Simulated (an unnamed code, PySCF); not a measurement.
The unnamed-code input:
Input for the unnamed code:
```yaml
crystal:
  periodic: [false, false, false]
  atoms:
    - {symbol: Al, position_ang: [1.23554442, 0.02487007, -0.44331905]}
    - {symbol: Al, position_ang: [-1.22773667, -0.12915149, 0.44688127]}
    - {symbol: N, position_ang: [-0.11116846, 1.48478174, -0.05071977]}
    - {symbol: C, position_ang: [-1.26465958, 2.30434760, 0.32879150]}
    - {symbol: C, position_ang: [0.90950603, 2.43913357, -0.49082763]}
    - {symbol: H, position_ang: [-1.01007881, 2.99048752, 1.14363095]}
    - {symbol: H, position_ang: [-1.62546985, 2.89358035, -0.52108011]}
    - {symbol: H, position_ang: [-2.08919934, 1.66389262, 0.67065507]}
    - {symbol: H, position_ang: [0.55984631, 3.02288160, -1.34904614]}
    - {symbol: H, position_ang: [1.17433981, 3.13177650, 0.31525542]}
    - {symbol: H, position_ang: [1.82185954, 1.90673576, -0.79262685]}
    - {symbol: H, position_ang: [2.41612440, 0.13418615, 0.56988475]}
    - {symbol: H, position_ang: [1.49748830, -0.03174414, -1.98055384]}
    - {symbol: N, position_ang: [0.11129554, -1.48647904, 0.05077775]}
    - {symbol: C, position_ang: [0.58111339, -2.22129161, 1.21613869]}
    - {symbol: C, position_ang: [-0.23807591, -2.36036559, -1.05963043]}
    - {symbol: H, position_ang: [-0.18851339, -2.90321232, 1.59461903]}
    - {symbol: H, position_ang: [1.48178739, -2.80100414, 0.98525960]}
    - {symbol: H, position_ang: [0.82256544, -1.49644135, 1.99950535]}
    - {symbol: H, position_ang: [0.62632964, -2.94432361, -1.39486866]}
    - {symbol: H, position_ang: [-1.04366848, -3.05057418, -0.78537115]}
    - {symbol: H, position_ang: [-0.58067066, -1.73433958, -1.88914268]}
    - {symbol: H, position_ang: [-1.48615328, -0.11964800, 1.98572536]}
    - {symbol: H, position_ang: [-2.40628089, -0.26565743, -0.56539372]}
basis:
  gaussian:
    orbitals: STO-3G
hamiltonian:
  xc: blyp
accuracy: high
```

Task: Give the equivalent PySCF input.

Result: One answer among several that fit: 
```python
from pyscf import gto, scf, dft

mol = gto.M(
    atom='''
Al    1.235544    0.024870   -0.443319
Al   -1.227737   -0.129151    0.446881
N    -0.111168    1.484782   -0.050720
C    -1.264660    2.304348    0.328792
C     0.909506    2.439134   -0.490828
H    -1.010079    2.990488    1.143631
H    -1.625470    2.893580   -0.521080
H    -2.089199    1.663893    0.670655
H     0.559846    3.022882   -1.349046
H     1.174340    3.131776    0.315255
H     1.821860    1.906736   -0.792627
H     2.416124    0.134186    0.569885
H     1.497488   -0.031744   -1.980554
N     0.111296   -1.486479    0.050778
C     0.581113   -2.221292    1.216139
C    -0.238076   -2.360366   -1.059630
H    -0.188513   -2.903212    1.594619
H     1.481787   -2.801004    0.985260
H     0.822565   -1.496441    1.999505
H     0.626330   -2.944324   -1.394869
H    -1.043668   -3.050574   -0.785371
H    -0.580671   -1.734340   -1.889143
H    -1.486153   -0.119648    1.985725
H    -2.406281   -0.265657   -0.565394
''',
    basis='sto-3g',
    charge=0,
    spin=0,
    verbose=3,
)

mf = dft.RKS(mol)
mf.xc = 'blyp'
mf.grids.atom_grid = (99, 590)
mf.grids.prune = None
mf.kernel()
```

Both were run: the unnamed code gave -747.024418 Eh and PySCF -747.024418 Eh, 0.001 mEh apart.
